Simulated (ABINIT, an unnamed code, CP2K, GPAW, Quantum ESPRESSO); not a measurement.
**Code comparison for Ti₂H (P1, 6 atoms in the cell)**

Self-consistent single point.

```
Ti2H
1.0
    4.22920     0.00000     0.00000
    0.00000     4.22920     0.00000
    0.00000     0.00000     4.22920
Ti H
4 2
Direct
  0.25500   0.74848   0.25423
  0.74771   0.75199   0.74684
  0.74368   0.25479   0.25198
  0.24889   0.25135   0.74758
  0.00196   0.00233   0.99603
  0.50277   0.49106   0.50333
```

All programs got the same cell, k-point mesh and kind of occupations (in the unnamed code's words: kpoints.mp_grid.grid = 5 5 5; scf.occupations.method = fermi_dirac; scf.occupations.width = 0.1 eV); potentials, basis and cutoffs are each program's usual ones.

```csv
code,model,pressure (GPa),largest force (eV/Å),cutoff
Quantum ESPRESSO,"PBEsol, PseudoDojo standard norm-conserving (PBESOL) pseudopotentials",-3.36,0.712,85 Ry
CP2K,"PBEsol, GPW, DZVP-MOLOPT-SR-GTH basis, GTH-PBE potentials (GTH_POTENTIALS)",-2.99,0.712,grid 600 Ry
GPAW,"PBEsol, GPAW PAW datasets PBEsol (made by gpaw-setup)",-3.19,0.720,800 eV
unnamed code,"PBEsol, PAW files made with PBE",-3.50,0.710,420 eV
ABINIT,"PBEsol, norm-conserving pseudopotentials (PseudoDojo nc-sr-04 PBEsol standard)",-3.36,0.712,84 Ry
```

Size of the force on each atom (eV/Å): Sizes of forces hide their directions.

```csv
code,Ti1,Ti2,Ti3,Ti4,H5,H6
Quantum ESPRESSO,0.439,0.280,0.712,0.283,0.233,0.334
CP2K,0.442,0.288,0.712,0.292,0.230,0.332
GPAW,0.444,0.283,0.720,0.287,0.236,0.336
unnamed code,0.438,0.279,0.710,0.283,0.233,0.333
ABINIT,0.439,0.280,0.712,0.283,0.233,0.334
```

The spread over the programs that give each value: pressure within 0.51 GPa; largest force within 0.010 eV/Å.

The starting cell comes from a database of computed structures (which also holds hypothetical and non-ambient phases and stackings), without a prior relaxation at this level. Its atoms were displaced at random from the sites of space group no. 224. On the unnamed code's run: Spin polarisation is off. In the base run, with a pressure of about -3 GPa the cell is away from its equilibrium volume at this level.

Question: Why do the programs differ, and what cannot be compared?

Answer: Differences of this kind can come from the potentials, where these differ, and from what each basis and cutoff leave unconverged. The zero of total energies and Fermi levels follows the potentials and each program's conventions, so they are not compared here. CP2K uses small atom-centred bases, whose incompleteness enters pressures, forces and empty levels differently from a plane-wave cutoff. The unnamed code's pressure is given at a fixed set of plane waves, as the other plane-wave codes print theirs; with its correction for the finite basis it is -3.43 GPa.

Left out of this page: FLEUR (not drawn, or without a comparable value); SIESTA (failed or unconverged).

The unnamed code is a program for electronic structure.

Keys are those of the unnamed code.
